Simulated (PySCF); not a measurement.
HCl$_{2}$Ge, charge +1, singlet, geometry from GFN2-xTB (a state made from the parent by changing its charge); BHANDHLYP/STO-3G in PySCF.

The PySCF input:
```python
from pyscf import gto, scf, dft

mol = gto.Mole()
mol.atom = '''
    Cl   -0.52926853   -1.75353596    0.00950128
    Ge    0.51023595    0.00349385    0.01673165
    Cl   -0.55166456    1.74622465   -0.03833428
    H     2.04831220    0.01248926   -0.04525172
'''
mol.basis = 'sto-3g'
mol.charge = 1
mol.verbose = 4
mol.build()

mf = dft.RKS(mol)
mf.xc = 'bhandhlyp'
mf.kernel()
```

It wrote (shortened):

```
PySCF version 2.14.0

[INPUT] verbose = 4
[INPUT] num. atoms = 4
[INPUT] num. electrons = 66
[INPUT] charge = 1
[INPUT] spin (= nelec alpha-beta = 2S) = 0
[INPUT] symmetry False subgroup None
[INPUT] Mole.unit = angstrom
[INPUT] Symbol           X                Y                Z      unit          X                Y                Z       unit  Magmom
[INPUT]  1 Cl    -0.529268530000  -1.753535960000   0.009501280000 AA   -1.000172568051  -3.313702713976   0.017954817033 Bohr   0.0
[INPUT]  2 Ge     0.510235950000   0.003493850000   0.016731650000 AA    0.964206204407   0.006602419620   0.031618236112 Bohr   0.0
[INPUT]  3 Cl    -0.551664560000   1.746224650000  -0.038334280000 AA   -1.042494931029   3.299886340464  -0.072441290382 Bohr   0.0
[INPUT]  4 H      2.048312200000   0.012489260000  -0.045251720000 AA    3.870749075605   0.023601280898  -0.085513357466 Bohr   0.0

nuclear repulsion = 342.469537315321
number of shells = 19
number of NR pGTOs = 111
number of NR cGTOs = 37
basis = sto-3g
ecp = {}

******** <class 'pyscf.dft.rks.RKS'> ********
method = RKS
initial guess = minao
damping factor = 0
level_shift factor = 0
DIIS = <class 'pyscf.scf.diis.CDIIS'>
diis_start_cycle = 1
diis_space = 8
diis_damp = 0
SCF conv_tol = 1e-09
SCF conv_tol_grad = None
SCF max_cycles = 50
direct_scf = True
direct_scf_tol = 1e-13
XC library pyscf.dft.libxc version 7.1.2
    S. Lehtola, C. Steigemann, M. J. T. Oliveira, and M. A. L. Marques,  SoftwareX 7, 1–5 (2018)
XC functionals = bhandhlyp
    A. D. Becke,  J. Chem. Phys. 98, 1372 (1993)
    Defined through Gaussian implementation.
radial grids:
    Treutler-Ahlrichs [JCP 102, 346 (1995); DOI:10.1063/1.469408] (M4) radial grids

becke partition: Becke, JCP 88, 2547 (1988); DOI:10.1063/1.454033
pruning grids: <function nwchem_prune>
grids dens level: 3
symmetrized grids: False
atomic radii adjust function: <function treutler_atomic_radii_adjust>
small_rho_cutoff = 0
Set gradient conv threshold to 3.16228e-05
Initial guess from minao.
tot grids = 68208
init E= -2961.40588461155
  HOMO = -0.59663880280291  LUMO = -0.316603901275671  gap/eV = 7.62014
cycle= 1 E= -2963.90149877778  delta_E= -2.5  |g|= 0.281  |ddm|= 2.52
  HOMO = -0.562780166477374  LUMO = -0.287730710131651  gap/eV = 7.48448
cycle= 2 E= -2963.92920500656  delta_E= -0.0277  |g|= 0.103  |ddm|= 0.797
  HOMO = -0.590206051865093  LUMO = -0.265585647973046  gap/eV = 8.83337
cycle= 3 E= -2963.93438551713  delta_E= -0.00518  |g|= 0.038  |ddm|= 0.317
  HOMO = -0.588167991969568  LUMO = -0.274401914865855  gap/eV = 8.53801
cycle= 4 E= -2963.93509544282  delta_E= -0.00071  |g|= 0.00303  |ddm|= 0.0848
  HOMO = -0.588225481439739  LUMO = -0.27353245576751  gap/eV = 8.56323
cycle= 5 E= -2963.9351021811  delta_E= -6.74e-06  |g|= 0.000643  |ddm|= 0.0107
  HOMO = -0.58836764796017  LUMO = -0.273715964655456  gap/eV = 8.56211
cycle= 6 E= -2963.93510239296  delta_E= -2.12e-07  |g|= 6.51e-05  |ddm|= 0.00163
  HOMO = -0.588362301894696  LUMO = -0.273721314226964  gap/eV = 8.56182
cycle= 7 E= -2963.9351023983  delta_E= -5.34e-09  |g|= 6.24e-06  |ddm|= 0.000353
  HOMO = -0.58836200891951  LUMO = -0.273719926980932  gap/eV = 8.56185
cycle= 8 E= -2963.93510239836  delta_E= -5.59e-11  |g|= 1.1e-06  |ddm|= 3.46e-05
  HOMO = -0.588361936747664  LUMO = -0.273720070025854  gap/eV = 8.56184
Extra cycle  E= -2963.93510239836  delta_E= -4.55e-13  |g|= 4.12e-07  |ddm|= 4.27e-06
converged SCF energy = -2963.93510239836
```
